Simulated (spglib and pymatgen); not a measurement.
**Cs₂LiDyCl₆ structure problem**

Space group Fm-3m (No. 225); a = b = c = 10.6211 Å, α = β = γ = 90.00°

```
atom  site  symmetry       x       y       z
----  ----  --------  ------  ------  ------
Cs      8c      -43m  0.2500  0.2500  0.2500
Li      4b      m-3m  0.5000  0.5000  0.5000
Dy      4a      m-3m  0.0000  0.0000  0.0000
Cl     24e      4m.m  0.0000  0.0000  0.2493
```

Which lines does a powder of this crystal give with Cu Kα1 radiation (λ = 1.54056 Å)?

Simulated powder pattern, Cu Kα1, λ = 1.54056 Å (kinematic, ideal powder, no thermal factors, no anomalous dispersion; the 30 strongest lines at most, above 1 %, up to 2θ = 90°):

| 2θ (°) | I/Imax (%) | hkl |
|---|---|---|
| 14.43 | 41 | (111) |
| 23.67 | 100 | (220) |
| 27.84 | 26 | (311) |
| 29.10 | 32 | (222) |
| 33.73 | 68 | (400) |
| 36.86 | 13 | (331) |
| 41.62 | 47 | (422) |
| 44.28 | 10 | (511)+(333) |
| 48.44 | 46 | (440) |
| 50.82 | 10 | (531) |
| 54.60 | 22 | (620) |
| 56.79 | 3.7 | (533) |
| 57.51 | 11 | (622) |
| 60.33 | 16 | (444) |
| 62.39 | 5.6 | (551)+(711) |
| 65.74 | 25 | (642) |
| 67.71 | 6.4 | (731)+(553) |
| 70.93 | 7.2 | (800) |
| 72.83 | 1.7 | (733) |
| 75.96 | 12 | (822)+(660) |
| 77.82 | 3.5 | (751)+(555) |
| 78.43 | 4.5 | (662) |
| 80.88 | 20 | (840) |
| 82.71 | 3.8 | (753)+(911) |
| 85.74 | 6.2 | (664) |
| 87.55 | 2.3 | (931) |

Coordinates from mp-1113018 of the Materials Project (computed, not measured). Analysis: spglib and pymatgen, 0.01 Å.
